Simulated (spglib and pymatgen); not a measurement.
Space group Cmcm (No. 63); a = 4.491 Å, b = 18.600 Å, c = 4.712 Å, α = 90.00°, β = 90.00°, γ = 90.00°

```tsv
atom	site	symmetry	x	y	z
Pr	4c	m2m	0.0000	0.1045	0.7500
Cu	4c	m2m	0.0000	0.6761	0.2500
Sn	4c	m2m	0.0000	0.5408	0.2500
Sn	4c	m2m	0.0000	0.2493	0.2500
```

Task: Decompose the zone-centre vibrations into irreducible representations and say which are IR or Raman active.

Result: Point group mmm, 8 atoms in the primitive cell, 24 modes. Γ = 4Ag + 4B1g + 4B3g + 4B1u + 4B2u + 4B3u. Acoustic: B1u + B2u + B3u. IR active: 3B1u + 3B2u + 3B3u. Raman active: 4Ag + 4B1g + 4B3g. Silent: none. (Labels as in phonopy's character tables, standard setting.)

The structure is the DFT-relaxed one (GGA, GGA+U or r2SCAN) of Materials Project entry mp-1095168. (spglib and pymatgen; tolerance 0.01 Å.)
